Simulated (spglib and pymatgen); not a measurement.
LiBH4: a form to analyse

LiBH4: orthorhombic, a = 6.3952 Å, b = 5.6317 Å, c = 5.5790 Å, α = 90.00°, β = 90.00°, γ = 90.00°.

Problem. Give the spacings of the planes (-2 1 2) and (023) and the angle between them.

Solution. d(-2 1 2) = 1.969 Å, d(023) = 1.552 Å, angle between normals 38.6°; both lie in the zone [-1 6 -4].

Problem. Give the spacings of the planes (1 -2 1) and (3 -2 -1) and the angle between them.

Solution. d(1 -2 1) = 2.340 Å, d(3 -2 -1) = 1.626 Å, angle between normals 50.5°; both lie in the zone [111].

Problem. Give the spacings of the planes (3 -1 -1) and (103) and the angle between them.

Solution. d(3 -1 -1) = 1.877 Å, d(103) = 1.786 Å, angle between normals 94.4°; both lie in the zone [-3 -10 1].

Structure: Materials Project mp-1095543, relaxed with DFT. By spglib and pymatgen, symprec 0.01 Å.
